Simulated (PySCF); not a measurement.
Gas-phase reaction: 2 SbH3 + 3 C4H10 (isobutane) = 2 Sb(CH3)3 + 3 C2H6

Energies from PySCF, thermal terms from the rigid-rotor harmonic-oscillator model, ideal gas at 1 bar. † marks an energy on the PBE0/def2-TZVP geometry and frequencies; other levels use their own. MP2 and CCSD(T) freeze the core. All species are closed-shell singlets. Sb: scalar-relativistic def2 core potential, no spin-orbit coupling. MP2 isn't extrapolated to the basis-set limit; its ΔH°(298 K) is 7.0 kJ in def2-SVP and -98.4 kJ in def2-TZVPP. CCSD(T) isn't extrapolated to the basis-set limit. The harmonic model lacks anharmonicity and excited electronic states, which grow with temperature; levels with a mode under 35 cm⁻¹ are left out. Internal rotation in C4H10 (isobutane), C2H6 is treated as a harmonic vibration of one conformer, which makes the entropy rough. Soft modes under 120 cm⁻¹ make the harmonic entropy rough for Sb(CH3)3.

| level | ΔE electronic, kJ | ΔH°(298 K), kJ | ΔS°(298 K), J/K | ΔG°(1200 K), kJ |
|---|---|---|---|---|
| BLYP/def2-TZVP† | -119 | -90 | 54 | -165 |
| CCSD(T)/def2-SVP† | 2 | 31 | 54 | -43 |
| MP2/def2-SVP† | -23 | 7 | 54 | -68 |
| PBE/def2-TZVP† | -104 | -74 | 54 | -149 |
| PBE0/def2-SVP† | -32 | -3 | 54 | -78 |
| PBE0/def2-TZVP | -91 | -62 | 54 | -137 |
| ωB97X-V/def2-TZVP† | -83 | -54 | 54 | -129 |
ΔH° is lowest at BLYP/def2-TZVP† and highest at CCSD(T)/def2-SVP†. No reference value is set beside these.
